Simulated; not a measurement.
Reaction: C2N2 (SMILES N#CC#N) → 2 CN (SMILES [C]#N, doublet) (the C-C bond breaks)
Each species at its own B3LYP-D3(BJ)/def2-TZVP minimum.

Total energies in hartree. Open shells are spin-unrestricted; no spin-orbit coupling. Cores are frozen in correlated methods. No relativity. The restricted determinant of C2N2 (N#CC#N, singlet) is unstable towards broken spin symmetry in at least one set run. The UHF reference of CN ([C]#N, doublet) is spin-contaminated (<S^2> up to 0.37 over the pure value in the sets run).

| species | HF/cc-pVTZ | CCSD(T)/cc-pVTZ | HF/cc-pVQZ | CCSD(T)/cc-pVQZ | CCSDT(Q)/cc-pVTZ |
|---|---|---|---|---|---|
| 1: C2N2 (SMILES N#CC#N) | -184.64968 | -185.35355 | -184.66152 | -185.40400 | -185.35662 |
| 2: CN (SMILES [C]#N, doublet) | -92.23520 | -92.56541 | -92.24165 | -92.58980 | -92.56991 |

**Question.** Work out the bond dissociation energy (electronic) in kcal/mol: take Hartree-Fock from cc-pVQZ, extrapolate the CCSD(T) correlation energy as X^-3 (X = 3, 4), and add CCSDT(Q) - CCSD(T) in cc-pVTZ. 1 hartree = 627.51 kcal/mol.

**Answer.** 
Species 1: correlation (64·(-0.74248) - 27·(-0.70387))/37 = -0.77065; step -0.00307; E1 = -184.66152 + (-0.77065) + (-0.00307) = -185.43524
Species 2: correlation (64·(-0.34815) - 27·(-0.33021))/37 = -0.36124; step -0.00450; E2 = -92.24165 + (-0.36124) + (-0.00450) = -92.60739
-1·E1 +2·E2 = 0.22046 hartree = 138.3 kcal/mol.
